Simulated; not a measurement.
# The perfect armchair germanene nanoribbon (N = 3, H edges)

Wanted: the relaxed geometry and the bands of the armchair germanene nanoribbon (N = 3, H edges).

Main program and level: unnamed code; DFT PBE, plane waves, PAW; relaxation of a wire's period, in the first sound run; inputs show where later runs differ.

### Step 1. Set-up

The cell holds 10 atoms: 6 Ge and 4 H. Its edges and angles: a = 13.703 Å, b = 7.670 Å, c = 7.080 Å, α = 90.0°, β = 90.0°, γ = 90.0°. Vacuum lies along a and b. The structure's axis is c.

### Step 2. Relaxing the period

Band widths follow the bond lengths, so the wire is relaxed first. The atoms and the third cell vector are free; the box across stays fixed as vacuum. A Fermi-Dirac smearing is set since the result may be a metal. The pressure printed is a third of the stress's trace over the whole box, vacuum included; only the stress along the axis is relaxed.

The input, input.yaml:

```yaml
crystal:
  lattice:
    - [13.703, 0.0, 0.0]
    - [0.0, 7.67, 0.0]
    - [0.0, 0.0, 7.08]
  atoms:
    - { symbol: Ge, position: [0.350850059, 0.543676662, 0.0] }
    - { symbol: Ge, position: [0.649152614, 0.543676662, 0.0] }
    - { symbol: Ge, position: [0.350850059, 0.456323338, 0.333333333] }
    - { symbol: Ge, position: [0.649152614, 0.456323338, 0.333333333] }
    - { symbol: H, position: [0.255418521, 0.456323338, 0.439971751] }
    - { symbol: H, position: [0.744584151, 0.456323338, 0.439971751] }
    - { symbol: Ge, position: [0.500001336, 0.543676662, 0.5] }
    - { symbol: Ge, position: [0.500001336, 0.456323338, 0.833333333] }
    - { symbol: H, position: [0.255418521, 0.543676662, 0.893361582] }
    - { symbol: H, position: [0.744584151, 0.543676662, 0.893361582] }
kpoints:
  mp_grid: { grid: [1, 1, 12] }
scf:
  occupations: { method: fermi_dirac, width: 0.05 }
hamiltonian:
  xc: pbe
relax:
  cell: { fix: [a, b, alpha, beta, gamma] }
  max_steps: 45
  f_tol: 0.03
```

Started as:

```sh
$ dft run input.yaml --threads 4 --pin off --max-ram 16384MiB --backend cpu --events-out ev --progress --plain --runs-dir out
```

Numbers of over 12 decimals in the logs are rounded to 6 here.

The program printed:

```text
Engine: dft, aarch64-unknown-linux-gnu
Pseudopotentials: kind: paw
Pseudopotential: Ge, paw, valence charge 14, recommended cutoff 420 eV (normal), Ge.paw
Pseudopotential: H, paw, valence charge 1, recommended cutoff 420 eV (normal), H.paw
Functional definition: PBE
  parameter kappa = 0.804
  parameter beta = 0.066725
  exchange = pbe_x(kappa = kappa, mu = beta*pi^2/3)
  correlation = pbe_c(beta = beta)
Crystal: 10 atoms, lattice volume = 744.122 Å³
Basis set: ecut = 420 eV, 14563 PW (Γ), exchange–correlation on 192×108×96 points (8 copies of the dense FFT grid, shifted against one another)
Bands: 54, of which v1, the nominal top of the filled ones, is band 44 counted from 1 (43 counted from 0)
Symmetry: 4 space group operations
Space group: P2/m (ITA 10), of the structure as read, at distance tolerance 9.1e-5 Å
k-points: 7 of 12
Non-local potential: Ge, projectors of the file, l = 0: 2, l = 1: 2, l = 2: 3, l = 3: 1
Non-local potential: H, projectors of the file, l = 0: 2, l = 1: 1
PAW form: soft (Blöchl's): semilocal exchange-correlation on the pseudo side does not see the compensation charge
PAW one-centre angular grid: Ge, 590 points (default); XC on 64 Gauss nodes
PAW one-centre angular grid: H, 110 points (default); XC on 64 Gauss nodes
Initial density: superposition of atomic densities (neutral atoms: chi_scale 0, normalization atom), corrected by the library's trained network
Initial wavefunctions: pseudopotential atomic-orbital guess
Functional: x = pbe(κ = 0.804, μ = 0.219515), c = pbe(β = 0.066725)
SCF iter   1: F=—  HF=-25828.218295 eV  |F-HF|=—  |Δ(HF+E_count)|=         —  Δρ=1.94e-3  dr2=8.91e-2  ethr=1.77e-3  ⟨swp⟩=7.4  Hψ=1562  notcnv=0  defer=2
preconditioner: auto → Resta (q_TF=auto, 1.911 Å⁻¹)  ε∞=1.9  [insulator: Δε(μ)=0.666 eV  Ē_g=7.713 eV  σ=0.050 eV  W_gap=1.00  n_scr=84 (ndim 8)  ℏωp=7.2 eV  f_vac=0.668  D(μ)=0.01/eV (n_scr^D=0)  ε∞_Penn≈1.9  vacuum switching on, ρ_ref=4.3e-3 e/Å³]
SCF iter   2: F=—  HF=-25828.206734 eV  |F-HF|=—  |Δ(HF+E_count)|=   1.16e-2  Δρ=9.09e-4  dr2=1.15e-2  ethr=1.01e-4  ⟨swp⟩=3.0  Hψ=581  notcnv=0  defer=20
SCF iter   3: F=—  HF=-25828.215955 eV  |F-HF|=—  |Δ(HF+E_count)|=   9.22e-3  Δρ=2.91e-4  dr2=1.43e-3  ethr=1.31e-5  ⟨swp⟩=2.3  Hψ=498  notcnv=0  defer=20
SCF iter   4: F=—  HF=-25828.218767 eV  |F-HF|=—  |Δ(HF+E_count)|=   2.81e-3  Δρ=8.36e-5  dr2=1.16e-4  ethr=1.63e-6  ⟨swp⟩=3.3  Hψ=717  notcnv=0  defer=20
SCF iter   5: F=—  HF=-25828.218873 eV  |F-HF|=—  |Δ(HF+E_count)|=   1.06e-4  Δρ=4.32e-5  dr2=4.03e-5  ethr=1.32e-7  ⟨swp⟩=2.0  Hψ=668  notcnv=0  defer=20
SCF iter   6: F=—  HF=-25828.218879 eV  |F-HF|=—  |Δ(HF+E_count)|=   5.67e-6  Δρ=1.74e-5  dr2=2.68e-6  ethr=4.58e-8  ⟨swp⟩=2.0  Hψ=441  notcnv=0  defer=20
SCF iter   7: F=—  HF=-25828.218877 eV  |F-HF|=—  |Δ(HF+E_count)|=   1.65e-6  Δρ=4.82e-6  dr2=1.81e-7  ethr=3.05e-9  ⟨swp⟩=2.0  Hψ=668  notcnv=0  defer=20
SCF iter   8: F=-25828.218877 eV  HF=-25828.218877 eV  |F-HF|=9.04e-8  |Δ(HF+E_count)|=   8.76e-8  Δρ=1.30e-6  dr2=1.40e-8  ethr=1.14e-10  ⟨swp⟩=4.0  Hψ=1120  notcnv=0
SCF 1 converged in 8 iterations: F = -25828.218877 eV  dr2 = 1.40e-8
  greatest PAW one-centre occupation: 0.998 electrons in one spin orbital (limit 2), on the Ge atom at site 2 (counted from 0), in its partial waves of l = 2
relax step   1: F+E_penalty+E_count = -25828.21887711 eV  Δ(F+E_penalty+E_count) = +0.000e0 eV  max|allowed force component| = 1.302e0 eV/Å  Δτ_max = 0.0000 Å  P = -0.357 GPa  Ω = 744.122 Å³  fix = [a, b, alpha, beta, gamma]  reactions: a -0.385, b +0.192 GPa; alpha -0.159 GPa/rad  (8 SCF iters, dr2 threshold 1.00e-7 eV, accepted)
Crystal: 10 atoms, lattice volume = 737.827 Å³
Basis set: ecut = 420 eV, 14427 PW (Γ), exchange–correlation on 192×108×96 points (8 copies of the dense FFT grid, shifted against one another)
Initial density: handed on by an earlier stage of this run
Initial wavefunctions: those handed on with the density
iter 1 solved again at ethr=4.40e-4 eV; its pass at ethr=3.10e-3 eV (dr2=3.87e-1 eV) is discarded
SCF iter   1: F=—  HF=-25828.765833 eV  |F-HF|=—  |Δ(HF+E_count)|=         —  Δρ=8.82e-3  dr2=3.88e-1  ethr=4.40e-4  ⟨swp⟩=1.7  Hψ=1940  notcnv=0
preconditioner: auto → Resta (q_TF=auto, 1.914 Å⁻¹)  ε∞=1.8  [insulator: Δε(μ)=0.706 eV  Ē_g=7.917 eV  σ=0.050 eV  W_gap=1.00  n_scr=84 (ndim 8)  ℏωp=7.2 eV  f_vac=0.674  D(μ)=0.01/eV (n_scr^D=0)  ε∞_Penn≈1.8  vacuum switching on, ρ_ref=4.5e-3 e/Å³]
SCF iter   2: F=—  HF=-25828.709121 eV  |F-HF|=—  |Δ(HF+E_count)|=   5.67e-2  Δρ=4.32e-3  dr2=8.29e-2  ethr=4.40e-4  ⟨swp⟩=2.9  Hψ=524  notcnv=0
SCF iter   3: F=—  HF=-25828.702343 eV  |F-HF|=—  |Δ(HF+E_count)|=   6.78e-3  Δρ=6.35e-4  dr2=3.88e-3  ethr=9.42e-5  ⟨swp⟩=2.7  Hψ=535  notcnv=0
SCF iter   4: F=—  HF=-25828.702002 eV  |F-HF|=—  |Δ(HF+E_count)|=   3.41e-4  Δρ=1.54e-4  dr2=2.70e-4  ethr=4.40e-6  ⟨swp⟩=2.0  Hψ=686  notcnv=0
SCF iter   5: F=—  HF=-25828.702172 eV  |F-HF|=—  |Δ(HF+E_count)|=   1.70e-4  Δρ=5.18e-5  dr2=5.94e-5  ethr=3.07e-7  ⟨swp⟩=2.0  Hψ=686  notcnv=0
SCF iter   6: F=—  HF=-25828.702181 eV  |F-HF|=—  |Δ(HF+E_count)|=   9.10e-6  Δρ=2.32e-5  dr2=6.96e-6  ethr=6.75e-8  ⟨swp⟩=3.0  Hψ=674  notcnv=0
SCF iter   7: F=-25828.702190 eV  HF=-25828.702189 eV  |F-HF|=8.57e-7  |Δ(HF+E_count)|=   7.93e-6  Δρ=7.41e-6  dr2=4.88e-7  ethr=1.14e-9  ⟨swp⟩=4.4  Hψ=1136  notcnv=0
SCF 2 converged in 7 iterations: F = -25828.702190 eV  dr2 = 4.88e-7
  greatest PAW one-centre occupation: 0.998 electrons in one spin orbital (limit 2), on the Ge atom at site 7 (counted from 0), in its partial waves of l = 2
relax step   2: F+E_penalty+E_count = -25828.70218966 eV  Δ(F+E_penalty+E_count) = -4.833e-1 eV  max|allowed force component| = 2.847e-1 eV/Å  Δτ_max = 0.1937 Å  P = +0.157 GPa  Ω = 737.827 Å³  energy of the carried Pulay correction = +6.236e-4 eV  fix = [a, b, alpha, beta, gamma]  reactions: a +0.228, b +0.121 GPa; alpha +0.091 GPa/rad  (7 SCF iters, dr2 threshold 1.00e-6 eV, accepted)
Crystal: 10 atoms, lattice volume = 737.954 Å³
iter 1 solved again at ethr=8.98e-5 eV; its pass at ethr=3.10e-3 eV (dr2=7.90e-2 eV) is discarded
SCF iter   1: F=—  HF=-25828.782585 eV  |F-HF|=—  |Δ(HF+E_count)|=         —  Δρ=4.01e-3  dr2=7.90e-2  ethr=8.98e-5  ⟨swp⟩=2.9  Hψ=1520  notcnv=0
preconditioner: auto → Resta (q_TF=auto, 1.914 Å⁻¹)  ε∞=1.9  [insulator: Δε(μ)=0.727 eV  Ē_g=7.840 eV  σ=0.050 eV  W_gap=1.00  n_scr=84 (ndim 8)  ℏωp=7.2 eV  f_vac=0.671  D(μ)=0.01/eV (n_scr^D=0)  ε∞_Penn≈1.9  vacuum switching on, ρ_ref=4.5e-3 e/Å³]
SCF iter   2: F=—  HF=-25828.767701 eV  |F-HF|=—  |Δ(HF+E_count)|=   1.49e-2  Δρ=1.87e-3  dr2=1.58e-2  ethr=8.98e-5  ⟨swp⟩=2.0  Hψ=520  notcnv=0
SCF iter   3: F=—  HF=-25828.765352 eV  |F-HF|=—  |Δ(HF+E_count)|=   2.35e-3  Δρ=3.40e-4  dr2=2.03e-3  ethr=1.79e-5  ⟨swp⟩=2.1  Hψ=497  notcnv=0
SCF iter   4: F=—  HF=-25828.765112 eV  |F-HF|=—  |Δ(HF+E_count)|=   2.40e-4  Δρ=8.43e-5  dr2=1.35e-4  ethr=2.31e-6  ⟨swp⟩=2.0  Hψ=444  notcnv=0
SCF iter   5: F=—  HF=-25828.765011 eV  |F-HF|=—  |Δ(HF+E_count)|=   1.01e-4  Δρ=2.82e-5  dr2=9.54e-6  ethr=1.53e-7  ⟨swp⟩=2.1  Hψ=484  notcnv=0
SCF iter   6: F=-25828.765018 eV  HF=-25828.765017 eV  |F-HF|=1.32e-6  |Δ(HF+E_count)|=   5.34e-6  Δρ=9.24e-6  dr2=8.15e-7  ethr=1.14e-9  ⟨swp⟩=5.0  Hψ=1173  notcnv=0
SCF 3 converged in 6 iterations: F = -25828.765018 eV  dr2 = 8.15e-7
  greatest PAW one-centre occupation: 0.998 electrons in one spin orbital (limit 2), on the Ge atom at site 3 (counted from 0), in its partial waves of l = 2
relax step   3: F+E_penalty+E_count = -25828.76501813 eV  Δ(F+E_penalty+E_count) = -6.283e-2 eV  max|allowed force component| = 1.305e-1 eV/Å  Δτ_max = 0.1100 Å  P = +0.030 GPa  Ω = 737.954 Å³  energy of the carried Pulay correction = +6.109e-4 eV  fix = [a, b, alpha, beta, gamma]  reactions: a -0.115, b +0.153 GPa; alpha +0.029 GPa/rad  (6 SCF iters, dr2 threshold 1.00e-6 eV, accepted)
[...]
relax step   4: F+E_penalty+E_count = -25828.79318033 eV  Δ(F+E_penalty+E_count) = -2.816e-2 eV  max|allowed force component| = 7.213e-2 eV/Å  Δτ_max = 0.1547 Å  P = -0.034 GPa  Ω = 740.665 Å³  energy of the carried Pulay correction = +3.418e-4 eV  fix = [a, b, alpha, beta, gamma]  reactions: a -0.148, b +0.176 GPa; alpha +0.016 GPa/rad  (7 SCF iters, dr2 threshold 1.00e-6 eV, accepted)
[...]
relax step   5: F+E_penalty+E_count = -25828.79847944 eV  Δ(F+E_penalty+E_count) = -5.299e-3 eV  max|allowed force component| = 2.239e-2 eV/Å  Δτ_max = 0.0314 Å  P = +0.091 GPa  Ω = 738.177 Å³  energy of the carried Pulay correction = +5.888e-4 eV  fix = [a, b, alpha, beta, gamma]  reactions: a +0.052, b +0.195 GPa; alpha -0.011 GPa/rad  (6 SCF iters, dr2 threshold 3.25e-7 eV, accepted)
Initial wavefunctions: pseudopotential atomic-orbital guess (no wavefunctions were taken with the density)
iter 1 solved again at ethr=5.62e-8 eV; its pass at ethr=3.10e-3 eV (dr2=4.94e-5 eV) is discarded
SCF iter   1: F=—  HF=-25828.797971 eV  |F-HF|=—  |Δ(HF+E_count)|=         —  Δρ=9.18e-6  dr2=1.83e-7  ethr=5.62e-8  ⟨swp⟩=3.7  Hψ=2690  notcnv=0
preconditioner: auto → Resta (q_TF=auto, 1.914 Å⁻¹)  ε∞=1.8  [insulator: Δε(μ)=0.791 eV  Ē_g=7.885 eV  σ=0.050 eV  W_gap=1.00  n_scr=84 (ndim 8)  ℏωp=7.2 eV  f_vac=0.673  D(μ)=0.00/eV (n_scr^D=0)  ε∞_Penn≈1.8  vacuum switching on, ρ_ref=4.5e-3 e/Å³]
SCF iter   2: F=—  HF=-25828.797905 eV  |F-HF|=—  |Δ(HF+E_count)|=   6.57e-5  Δρ=4.87e-6  dr2=5.62e-8  ethr=2.08e-10  ⟨swp⟩=2.0  Hψ=687  notcnv=0
SCF iter   3: F=—  HF=-25828.797905 eV  |F-HF|=—  |Δ(HF+E_count)|=   1.59e-7  Δρ=1.51e-6  dr2=7.61e-9  ethr=6.39e-11  ⟨swp⟩=2.0  Hψ=476  notcnv=0
SCF iter   4: F=—  HF=-25828.797905 eV  |F-HF|=—  |Δ(HF+E_count)|=   1.76e-8  Δρ=1.89e-7  dr2=2.39e-10  ethr=8.65e-12  ⟨swp⟩=2.0  Hψ=676  notcnv=0
SCF iter   5: F=-25828.797905 eV  HF=-25828.797905 eV  |F-HF|=1.46e-11  |Δ(HF+E_count)|=  6.84e-10  Δρ=5.07e-8  dr2=5.01e-11  ethr=1.00e-12  ⟨swp⟩=4.6  Hψ=1136  notcnv=0
SCF 6 converged in 5 iterations: F = -25828.797905 eV  dr2 = 5.01e-11
relax step   6: F+E_penalty+E_count = -25828.79790519 eV  Δ(F+E_penalty+E_count) = +5.743e-4 eV  max|allowed force component| = 2.245e-2 eV/Å  Δτ_max = 0.0000 Å  P = +0.090 GPa  Ω = 738.177 Å³  fix = [a, b, alpha, beta, gamma]  reactions: a +0.051, b +0.195 GPa; alpha -0.011 GPa/rad  stress off target by 2.39e-2 GPa on what of the cell is left free  SCF on the basis re-selected at this cell (its energy is not comparable with the rows above)  (5 SCF iters)
basis re-selected at this cell: Δ(F+E_penalty+E_count) = +5.743e-4 eV, ΔP = -0.001 GPa vs the last step (what re-selecting the basis moved, of the pressure what is left beyond the Pulay correction that the steps carried, after the strain that the cell walked since its last selection, with what the two solves' SCF thresholds leave and, on support functions, any second-order correction that the steps lacked; it is no m [...]
SCF converged after 5 iterations
Free energy (F): -25828.797905 eV
Harris-Foulkes:  -25828.797905 eV  (|F-HF|=1.46e-11)
Internal energy: -25828.797837 eV  (E = F + TS)
E sigma→0 (E₀):  -25828.797871 eV
Entropy (-TS):   -0.000068 eV (-0.007 meV/atom)
Fermi energy:    -2.079292 eV
--- Per-component energies (eV) ---
  E_band       = -1774.969822
  E_kinetic    = 712.890671
  E_local      = -33140.758922  (includes V_loc(G=0)·N_el)
  E_nonlocal   = 2512.921292
  E_hartree    = 15217.819452
  E_xc         = -482.544617
  E_vxc        = -424.200508  (∫ρ·V_xc dr)
  E_paw        = -12116.404095  (= ΣΔE_a)
  E_vpaw       = -1871.457938  (= ΣTr[D̂ρ^β])
  E_aug_tail   = -0.003083  (compensation charges beyond the density's cutoff)
  E_ewald      = 1467.281464
  E_smearing   = -0.000068  (= −TS)
  E_closure    = -0.000000  (closes the sum)
  Σ components = -25828.797905   (vs F -25828.797905, Δ=0.00e0)
--- Forces (eV/Å), atoms counted from 1 ---
  atom   1  Ge     0.00892612    -0.00568091     0.01898619
  atom   2  Ge    -0.00892612    -0.00568091     0.01898619
  atom   3  Ge     0.00892612     0.00568091    -0.01898619
  atom   4  Ge    -0.00892612     0.00568091    -0.01898619
  atom   5  H     -0.02244824     0.00561089     0.01044648
  atom   6  H      0.02244824     0.00561089     0.01044648
  atom   7  Ge     0.00000000     0.00060380     0.00832035
  atom   8  Ge     0.00000000    -0.00060380    -0.00832035
  atom   9  H     -0.02244824    -0.00561089    -0.01044648
  atom  10  H      0.02244824    -0.00561089    -0.01044648
  max |Σ_I F_I| component: 1.73e-18 eV/Å
--- Stress (GPa, compression-positive) ---
        0.050997       0.000000       0.000000
        0.000000       0.194694       0.011008
        0.000000       0.011008       0.023886
  P = ⅓ Tr σ = 0.0899 GPa (0.899 kbar)
--- Relaxed structure (5 steps of the walk, 5 accepted, 1 SCFs on fresh bases) ---
  F+E_penalty+E_count = -25828.79790519 eV   max|allowed force component| = 2.245e-2 eV/Å   (the final SCF, on the basis selected at the relaxed cell)
  cell:  # Å, volume = 738.1769 Å³
    - [13.703, 0.0, 0.0]
    - [0.0, 7.67, 0]
    - [0.0, 0, 7.023433]
  atoms:
    - { symbol: Ge, position: [0.357941, 0.543490, 0.00461489] }
    - { symbol: Ge, position: [0.642059, 0.543490, 0.00461489] }
    - { symbol: Ge, position: [0.357941, 0.456510, 0.328718] }
    - { symbol: Ge, position: [0.642059, 0.456510, 0.328718] }
    - { symbol: H, position: [0.262015, 0.510460, 0.432857] }
    - { symbol: H, position: [0.737985, 0.510460, 0.432857] }
    - { symbol: Ge, position: [0.5, 0.547326, 0.499904] }
    - { symbol: Ge, position: [0.5, 0.452674, 0.833429] }
    - { symbol: H, position: [0.262015, 0.489540, 0.900476] }
    - { symbol: H, position: [0.737985, 0.489540, 0.900476] }
```

Elapsed: 29 s, on 4 threads of Arm Neoverse V1, shared host; peak memory 1.3 GiB; 1.8 min of CPU time.

The steps of the relaxation:

| step | energy less that of the first step (eV) | largest force component (eV/Å) | pressure (GPa) | volume (Å³) |
| --- | --- | --- | --- | --- |
| 1 | 0.0000 | 1.3018 | -0.36 | 744.12 |
| 2 | -0.4833 | 0.2847 | 0.16 | 737.83 |
| 3 | -0.5461 | 0.1305 | 0.03 | 737.95 |
| 4 | -0.5743 | 0.0721 | -0.03 | 740.66 |
| 5 | -0.5796 | 0.0224 | 0.09 | 738.18 |
| 6* | -0.5790 | 0.0224 | 0.09 | 738.18 |

Relaxation steps marked * repeat the geometry before them on a plane-wave basis chosen anew for their cell, so energy and pressure can jump there.

The run keeps the 4 symmetry operations that it works with, so distortions that break them were not tested.

| cell as run | before | after | change |
| --- | --- | --- | --- |
| c (Å) | 7.080 | 7.023 | -0.8 % |

The atoms that moved most (Å, along periodic axes as changes of fractional coordinates times the final cell, across vacuum about the mean position):

| atom | dx | dy | dz | length |
| --- | --- | --- | --- | --- |
| H9 | 0.090 | -0.415 | 0.050 | 0.428 |
| H5 | 0.090 | 0.415 | -0.050 | 0.428 |
| H10 | -0.090 | -0.415 | 0.050 | 0.428 |
| H6 | -0.090 | 0.415 | -0.050 | 0.428 |
| Ge4 | -0.097 | 0.001 | -0.032 | 0.102 |
| Ge2 | -0.097 | -0.001 | 0.032 | 0.102 |
| Ge3 | 0.097 | 0.001 | -0.032 | 0.102 |
| Ge1 | 0.097 | -0.001 | 0.032 | 0.102 |

Final coordinates:

```cif
data_structure
_symmetry_space_group_name_H-M 'P 1'
_symmetry_Int_Tables_number 1
_cell_length_a 13.7030
_cell_length_b 7.6700
_cell_length_c 7.0234
_cell_angle_alpha 90.000
_cell_angle_beta 90.000
_cell_angle_gamma 90.000
_cell_volume 738.18
loop_
_atom_site_label
_atom_site_type_symbol
_atom_site_fract_x
_atom_site_fract_y
_atom_site_fract_z
_atom_site_occupancy
Ge1 Ge 0.35794 0.54349 0.00461 1
Ge2 Ge 0.64206 0.54349 0.00461 1
Ge3 Ge 0.35794 0.45651 0.32872 1
Ge4 Ge 0.64206 0.45651 0.32872 1
H5 H 0.26202 0.51046 0.43286 1
H6 H 0.73798 0.51046 0.43286 1
Ge7 Ge 0.50000 0.54733 0.49990 1
Ge8 Ge 0.50000 0.45267 0.83343 1
H9 H 0.26202 0.48954 0.90048 1
H10 H 0.73798 0.48954 0.90048 1
```

This step gave:

* cell length along the wire: 7.023 Å

The cell's length comes to 7.023 Å with spin left out.

### Step 3. The wire at its relaxed period

This step: DFT PBE, plane waves, PAW; bands of a perfect wire.

At the relaxed period the bands are computed along the axis; those that cross an energy going forward count the channels that a perfect wire would open there.

The input, input.yaml:

```yaml
crystal:
  lattice:
    - [13.703, 0.0, 0.0]
    - [0.0, 7.67, 0.0]
    - [0.0, 0.0, 7.0234331358]
  atoms:
    - { symbol: Ge, position: [0.357940717, 0.543490124, 0.004614889] }
    - { symbol: Ge, position: [0.642059283, 0.543490124, 0.004614889] }
    - { symbol: Ge, position: [0.357940717, 0.456509876, 0.328718445] }
    - { symbol: Ge, position: [0.642059283, 0.456509876, 0.328718445] }
    - { symbol: H, position: [0.262015281, 0.510460154, 0.432856889] }
    - { symbol: H, position: [0.737984719, 0.510460154, 0.432856889] }
    - { symbol: Ge, position: [0.5, 0.547326001, 0.499904026] }
    - { symbol: Ge, position: [0.5, 0.452673999, 0.833429308] }
    - { symbol: H, position: [0.262015281, 0.489539846, 0.900476444] }
    - { symbol: H, position: [0.737984719, 0.489539846, 0.900476444] }
kpoints:
  mp_grid: { grid: [1, 1, 12] }
  band_path: { path: ["Γ", Z], npoints: 90 }
scf:
  occupations: { method: fermi_dirac, width: 0.05 }
hamiltonian:
  xc: pbe
output:
  dos: { e_range: [-5, 4] }
  write_potential: true
  write_density: true
  volumetric_format: npy
```

The program printed:

```text
[...]
Crystal: 10 atoms, lattice volume = 738.177 Å³
Basis set: ecut = 420 eV, 14435 PW (Γ)
Bands: 54, of which v1, the nominal top of the filled ones, is band 44 counted from 1 (43 counted from 0)
Symmetry: 4 space group operations
[...]
k-points: 7 of 12
[...]
SCF iter   1: F=—  HF=-25828.792050 eV  |F-HF|=—  |Δ(HF+E_count)|=         —  Δρ=1.62e-3  dr2=5.72e-2  ethr=1.77e-3  ⟨swp⟩=7.0  Hψ=1523  notcnv=0
[...]
SCF iter   7: F=-25828.797788 eV  HF=-25828.797788 eV  |F-HF|=2.31e-7  |Δ(HF+E_count)|=   9.66e-7  Δρ=2.96e-6  dr2=6.28e-8  ethr=1.14e-10  ⟨swp⟩=10.3  Hψ=1578  notcnv=0
SCF 1 converged in 7 iterations: F = -25828.797788 eV  dr2 = 6.28e-8
[...]
NSCF: frozen V_eff on 91 k-points
WARN: The output density's exchange-correlation potential varies sharply where the density is thin. Do not read a vacuum level from v_tot or v_xc, or from such a field of the output density. On a cell that repeats whose density bears no net charge and no dipole along the vacuum's axis use v_es (v_loc + v_h of the components); under efield.dipole_correction with no amplitude use v_es + v_field, which holds any externa [...]
SCF converged after 7 iterations
Free energy (F): -25828.797788 eV
[...]
Internal energy: -25828.797720 eV  (E = F + TS)
E sigma→0 (E₀):  -25828.797754 eV
Entropy (-TS):   -0.000068 eV (-0.007 meV/atom)
Fermi energy:    -2.079144 eV
[...]
--- Band table (eV; the first three rows and the last of 7) ---
  k-point 0: bands = [... 40 lower, -4.1269, -3.4379, -2.9728, -2.4750, -1.6842, -0.8423, 0.1002, 0.1651, ... 6 higher]
  k-point 1: bands = [... 40 lower, -4.1331, -3.4771, -2.9726, -2.5886, -1.5651, -0.8607, 0.0657, 0.1690, ... 6 higher]
  k-point 2: bands = [... 40 lower, -4.1428, -3.5934, -2.9738, -2.8229, -1.3150, -0.9100, -0.0019, 0.1969, ... 6 higher]
  k-point 6: bands = [... 40 lower, -3.9064, -3.7677, -3.7067, -3.0436, -1.0907, -0.3200, -0.3170, 0.2891, ... 6 higher]
```

Elapsed: 28 s, on 4 threads; peak memory 2.2 GiB; 1.8 min of CPU time.

Numbers from this step:

```
band gap : 0.7908 eV
```

Electronic bands along the path, in eV, zero at the Fermi level:

| point | band 41 | band 42 | band 43 | band 44 | band 45 | band 46 | band 47 | band 48 |
| --- | --- | --- | --- | --- | --- | --- | --- | --- |
| Γ | -2.05 | -1.36 | -0.89 | -0.40 | 0.39 | 1.24 | 2.18 | 2.24 |
| halfway | -2.05 | -1.68 | -1.00 | -0.90 | 1.04 | 1.10 | 2.03 | 2.35 |
| Z | -1.83 | -1.69 | -1.63 | -0.96 | 0.99 | 1.76 | 1.76 | 2.37 |

The gap is 0.791 eV, with spin left out.

The path shows a direct gap of 0.79 eV (valence top at Γ, conduction bottom at Γ).

[end of part 1 of 3]

[Logs are printed without paths, hosts, clocks, repeated set-up lines and the standing remarks that a program may print on its own settings, such as how far it seeks lower states.]

[Hosts, paths, dates, database ids (printed as entryN), source tags and the programs' standing remarks are cut or masked in the printed files.]
